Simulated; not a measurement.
**FeS₂ in P6₃/mmc**

Space group P6₃/mmc (No. 194); a = b = 3.153 Å, c = 13.354 Å, α = β = 90.00°, γ = 120.00°

```
atom  site  symmetry       x       y       z
----  ----  --------  ------  ------  ------
Fe      2c      -6m2  0.3333  0.6667  0.2500
S       4f       3m.  0.6667  0.3333  0.1480
```

Task: Decompose the zone-centre vibrations into irreducible representations and say which are IR or Raman active.

Result: Point group 6/mmm, 6 atoms in the primitive cell, 18 modes. Γ = A1g + 2B1g + E1g + 2E2g + 2A2u + B2u + 2E1u + E2u. Acoustic: A2u + E1u. IR active: A2u + E1u. Raman active: A1g + E1g + 2E2g. Silent: 2B1g + B2u + E2u. (Labels as in phonopy's character tables, standard setting.)

Relaxed structure: PBE, magnetic, in a state not proven the lowest, no dispersion term. This is a model phase: the elements were set into a structure type, and it need not exist. (spglib and pymatgen; tolerance 0.01 Å.)
